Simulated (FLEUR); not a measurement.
FLEUR run on AlN (F-43m, 2 atoms in the cell): self-consistent single point.

Computed with FLEUR with PBE, all-electron FLAPW (FLEUR), scalar-relativistic valence.

The change in words: lattice scaled by 0.98. Reference geometry:
```
AlN
1.0
    0.00000     2.17460     2.17460
    2.17460     0.00000     2.17460
    2.17460     2.17460     0.00000
Al N
1 1
Direct
  0.00000   0.00000   0.00000
  0.75000   0.75000   0.75000
```

Reference input (self-consistent single point, DFT, PBE, all-electron FLAPW (FLEUR), scalar-relativistic valence): Kmax = 4.5 1/bohr; GmaxXC = 18 1/bohr; xcFunctional = pbe; jspins = 1; l_soc = F; mode = hist; fermiSmearingEnergy = 0.0001 Htr; mesh (inpgen div1-3) = 9 9 9; inpgen gamma flag = false; Gmax = 18 1/bohr; numbands = 0; maxIterBroyd = 15. This run's input differs from it in these lines:

```diff
@@ -3,5 +3,5 @@
 &input film=f /
--0.0000000000 2.1746040000 2.1746040000
-2.1746040000 -0.0000000000 2.1746040000
-2.1746040000 2.1746040000 -0.0000000000
+-0.0000000000 2.1311120000 2.1311120000
+2.1311120000 -0.0000000000 2.1311120000
+2.1311120000 2.1311120000 -0.0000000000
 1.8897261246
@@ -43,5 +43,5 @@
          <bravaisMatrix>
-            <row-1>    0.0000000000000000     4.1094059894596580     4.1094059894596580</row-1>
-            <row-2>    4.1094059894596580     0.0000000000000000     4.1094059894596580</row-2>
-            <row-3>    4.1094059894596580     4.1094059894596580     0.0000000000000000</row-3>
+            <row-1>    0.0000000000000000     4.0272180208485544     4.0272180208485544</row-1>
+            <row-2>    4.0272180208485544     0.0000000000000000     4.0272180208485544</row-2>
+            <row-3>    4.0272180208485544     4.0272180208485544     0.0000000000000000</row-3>
          </bravaisMatrix>
```

Output (repeated stretches shortened):

```
 Iteration:     1   Distance:      29.72325212 me/bohr^3
 Iteration:     2   Distance:      25.92824009 me/bohr^3
 Iteration:     3   Distance:       8.92175780 me/bohr^3
 Iteration:     4   Distance:       5.37855047 me/bohr^3
 Iteration:     5   Distance:       0.91066591 me/bohr^3
   [... 5 lines left out ...]
 Iteration:    11   Distance:       0.00152083 me/bohr^3
 Iteration:    12   Distance:       0.00006752 me/bohr^3
 Iteration:    13   Distance:       0.00004280 me/bohr^3
 Iteration:    14   Distance:       0.00000772 me/bohr^3
 Run finished successfully
 Stop message:
   Structural relaxation: Done

[file out, last iteration]
             iter=     15
[...]
          total density-effective poten   -4.5311430031E+02
          total charge density-energy d   -2.5681520738E+01
 Updated energy parameters for spin:           1
[...]
 fermi energy and band-weighting factors:

[...]
FERMIE:
          first approx. to ef    (T=0)  :   0.274424 htr   (energy of the highest occ. eigenvalue)
          number of occ. states  (T=0)  :        220
          first approx. to seigv (T=0)  :   0.669405 htr
          sum of weights of occ. states :   4.000000
          sum of semicore charge        :   0.000000 e
FERHIS:  Fermi-Energy by histogram:
          bandgap                     :   0.131134 htr
   [... lines left out ...]
          charge neutrality (T=0)     :   0.000000    (zero if the highest occ. eigenvalue is "entirely" occupied)
 Direct bandgap for spin            1 :   0.17914813938170859       Htr
 ---->    free energy=                      -297.6743868075 htr
   [... lines left out ...]
      extrapolation for T->0
 ---->    total electron energy=            -297.6743868075 htr
 ***** TOTAL FORCES ON ATOMS *****
 TOTAL FORCE FOR ATOM TYPE=  1  X=  0.000   Y=  0.000   Z=  0.000
                       FX_TOT= 0.000000 FY_TOT= 0.000000 FZ_TOT= 0.000000
 TOTAL FORCE FOR ATOM TYPE=  2  X= -2.014   Y= -2.014   Z= -2.014
                       FX_TOT= 0.000000 FY_TOT= 0.000000 FZ_TOT= 0.000000
 Structural relaxation: Done
```

The run converged in 14 iterations. FLEUR gives forces in its relaxation mode, with a further iteration, so its stop message speaks of a relaxation. Against the reference run the free energy goes up by 59.3 meV/atom and the gap on the mesh goes from 3.523 to 3.568 eV.

The starting cell comes from a database of computed structures (which also holds hypothetical and non-ambient phases and stackings), without a prior relaxation at this level. Its lattice was rescaled by a random factor within 2.5 % of one. For this run, on top of that: lattice scaled by 0.98. Values depend on the basis (sphere radii, cutoffs, local orbitals), which need not be converged.
